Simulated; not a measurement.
Molecule: MoF2, charge 0, multiplicity 5. The spin state was set by rule; other spins were not relaxed. 
Coordinates optimised at B3LYP-D3(BJ)/def2-TZVP:
```
Mo
F 1 1.8819
F 1 1.8819 2 135.42
```
Charge 0, spin multiplicity 5.

Wanted: atomisation energy (electronic, to ground-state atoms), in kcal/mol. Valence correlation only, unless marked. Open shells are spin-unrestricted. No spin-orbit coupling. Frozen are the shells of the preceding noble gas and the d and f shells that filled before the atom's block. In def2 rows, elements after Kr have scalar-relativistic effective core potentials. STO-3G rows are all-electron and non-relativistic. The coupled-cluster limit lacks core correlation, which all-electron functionals hold. Basis-set limits of correlation are two-point, X^-3; Hartree-Fock from the larger set. The bracket is a focal-point correction in the basis named.

```csv
level,program,atomisation energy (kcal/mol)
PBE-D4/def2-TZVPD,unnamed code + dftd4,248.1
BLYP-D3(BJ)/def2-TZVPD,unnamed code + dftd3,250.9
BLYP/def2-TZVPD,unnamed code,249.2
revPBE-D3(BJ)/def2-TZVPD,unnamed code + dftd3,236.6
r2SCAN/def2-TZVPD,unnamed code,233.6
PBE0-D3(BJ)/def2-TZVP,unnamed code + dftd3,226.1
PBE0-D3(BJ)/def2-TZVPD,unnamed code + dftd3,227.3
```

### Question
What does RI-MP2/CBS(def2-TZVPPD,def2-QZVPPD)+[CCSD(T)-MP2]/def2-TZVPPD give?

### Answer
234.1 kcal/mol, so PBE0-D3(BJ)/def2-TZVPD differs from it by -6.8 kcal/mol.
